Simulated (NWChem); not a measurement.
```
          SMILES  formula       geometry optimised at
-  -------------  -------  --------------------------
A      N#CC=C=CN   C4H4N2  B3LYP/6-31G* (spherical d)
B       n1cnccc1   C4H4N2  B3LYP/6-31G* (spherical d)
C  C1=C[SiH2]CO1  C3H6OSi  B3LYP/6-31G* (spherical d)
D  C[Si@H]1C=CO1  C3H6OSi  B3LYP/6-31G* (spherical d)
```

**Question.** Rank by dipole moment, lowest first, as NWChem gives it at r2SCAN/def2-SVP. Flexible species stand in one conformer each, which need not be the lowest.

**Answer.** C (0.25 D), D (1.45 D), B (2.27 D), A (4.87 D)
